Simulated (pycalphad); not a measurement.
All values are pycalphad results on the COST 507 light-alloy database (1999) (1 atm), not direct measurements. The data set is of 1999 and partly superseded.

### Question
How does the equilibrium phase assembly of Al-49.13Sn (wt.%) change on cooling from 1327 °C to 77 °C?

### Answer
```
T (°C)     phases above     phases below
------  ---------------  ---------------
599.3            LIQUID  FCC_A1 + LIQUID
228.8   FCC_A1 + LIQUID  BCT_A5 + FCC_A1
```
Changes were sought between steps of 50 K, so a narrower field can be missed.

FCC_A1 is fcc; BCT_A5 is bct (Sn).
